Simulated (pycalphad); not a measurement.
# Effect of Ta content in Ti-Ta

Computed with pycalphad from the COST 507 light-alloy database (1999), at 1 atm. The data set is of 1999 and partly superseded. Amounts are mole fractions of atoms.

| alloy | liquidus (°C) | first solid | solidus (°C) | phases at 927 °C |
|---|---|---|---|---|
| Ti-9.885Ta (wt.%) | 1704 | bcc | 1691 | bcc 1.00 |
| Ti-18.4Ta (wt.%) | 1738 | bcc | 1713 | bcc 1.00 |
| Ti-32.42Ta (wt.%) | (withheld) | bcc | (withheld) | bcc 1.00 |
| Ti-65.85Ta (wt.%) | 2053 | bcc | 1920 | bcc 1.00 |

Question: What belongs in the gaps?

Answer: 
- Ti-32.42Ta (wt.%), liquidus (°C): 1804
- Ti-32.42Ta (wt.%), solidus (°C): 1755
